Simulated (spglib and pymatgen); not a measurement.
```cif
data_Ge4P12Rb20
_chemical_formula_sum 'Rb20 Ge4 P12'
_space_group_name_H-M_alt 'Pnma'
_space_group_IT_number 62
_space_group_name_Hall '-P 2ac 2n'
_cell_length_a 15.21204
_cell_length_b 5.45358
_cell_length_c 14.94517
_cell_angle_alpha 90.000
_cell_angle_beta 90.000
_cell_angle_gamma 90.000
loop_
_atom_site_label
_atom_site_type_symbol
_atom_site_symmetry_multiplicity
_atom_site_Wyckoff_symbol
_atom_site_fract_x
_atom_site_fract_y
_atom_site_fract_z
_atom_site_occupancy
Rb1 Rb 4 c 0.02700 0.25000 0.37190 1
Rb2 Rb 4 c 0.27260 0.25000 0.22860 1
Rb3 Rb 4 c 0.18610 0.75000 0.44510 1
Rb4 Rb 4 c 0.08990 0.25000 0.82060 1
Rb5 Rb 4 c 0.06830 0.25000 0.07300 1
Ge1 Ge 4 c 0.22400 0.75000 0.08410 1
P1 P 4 c 0.13800 0.75000 0.20910 1
P2 P 4 c 0.33950 0.25000 0.44740 1
P3 P 4 c 0.12660 0.25000 0.59300 1
```

**Question.** Describe the stacking of atomic layers parallel to (010) and the surface mesh of an ideal cut.

**Answer.** Surface mesh 14.945 Å × 15.212 Å, angle 90.0°, area 227.35 Å². The stacking repeats (up to a lateral shift) every 5.454 Å. Layers (atoms within 0.1 Å grouped), per mesh:

```json
[
 {"layer": "1", "height (Å)": "0.00", "atoms": "Ge2 P6 Rb10", "gap to next (Å)": "2.73"},
 {"layer": "2", "height (Å)": "2.73", "atoms": "Ge2 P6 Rb10", "gap to next (Å)": "2.73"}
]
```

Structure: Materials Project mp-17978, relaxed with DFT. (spglib and pymatgen; tolerance 0.01 Å.)
